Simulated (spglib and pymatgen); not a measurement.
Simulated powder pattern, Cu Kα, λ = 1.54184 Å (kinematic, ideal powder, no thermal factors, no anomalous dispersion; the 14 strongest lines at most, above 1 %, up to 2θ = 90°):

```
2θ (°)  I/Imax (%)
------  ----------
19.34           25
21.18           29
24.27           28
28.93           66
29.31           25
29.63           58
29.73           49
31.13           25
31.72           25
31.86          100
33.74           42
35.44           34
35.45           24
36.50           51
```

Q: Which structure gives this pattern?
(A) SnPSe3, P2₁/c (No. 14), a = 6.9595 Å, b = 7.8951 Å, c = 11.9939 Å, α = γ = 90.00°, β = 124.34°
(B) Zr5Sn3Se, P6₃/mcm (No. 193), a = b = 8.6222 Å, c = 6.0589 Å, α = β = 90.00°, γ = 120.00°
(C) SnPSe3, Pc (No. 7), a = 6.9196 Å, b = 7.8790 Å, c = 12.2359 Å, α = γ = 90.00°, β = 124.39°
(D) SnSeS, P3m1 (No. 156), a = b = 3.7602 Å, c = 6.3640 Å, α = β = 90.00°, γ = 120.00°

A: A, SnPSe3, P2₁/c (No. 14), a = 6.9595 Å, b = 7.8951 Å, c = 11.9939 Å, α = γ = 90.00°, β = 124.34°

Other candidates: Zr5Sn3Se, DFT-relaxed, Materials Project mp-1190294; SnPSe3, DFT-relaxed, Materials Project mp-570370; SnSeS, DFT-relaxed, Materials Project mp-1218912.

Coordinates from mp-5706 of the Materials Project (computed, not measured). Worked out with spglib and pymatgen to 0.01 Å.
